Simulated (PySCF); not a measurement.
Gas-phase reaction: 6 HCl + C₄H₆ (butadiene) + C₂H₆ = 6 CH₃Cl

Energies from PySCF, thermal terms from the rigid-rotor harmonic-oscillator model, ideal gas at 1 bar. The comparison is the NASA 1993 polynomial table, which mixes measured and estimated data. † marks an energy on the PBE0/def2-TZVP geometry and frequencies; other levels use their own. MP2 freezes the core. 6-31G* has spherical d functions here. All species are closed-shell singlets. MP2 isn't extrapolated to the basis-set limit.

| level | ΔH°(298 K), kJ |
|---|---|
| table | 35.9 |
| HF/6-31G* | -69.9 |
| HF/def2-TZVP† | (withheld) |
| MP2/def2-SVP† | 82.8 |
| MP2/def2-TZVPP† | 33.8 |
| PBE/def2-SVP | 13.6 |
| PBE/def2-TZVP† | (withheld) |
| PBE0/def2-QZVP† | (withheld) |
| PBE0/def2-SVP† | 15.1 |
| PBE0/def2-TZVP | (withheld) |
| LDA/def2-TZVP† | -27.6 |
| ωB97X-V/def2-TZVP† | -20.4 |

### Question
Fill in the missing entries.

### Answer

- HF/def2-TZVP†, ΔH°(298 K), kJ: 25.1
- PBE/def2-TZVP†, ΔH°(298 K), kJ: -1.4
- PBE0/def2-QZVP†, ΔH°(298 K), kJ: -1.0
- PBE0/def2-TZVP, ΔH°(298 K), kJ: -13.7
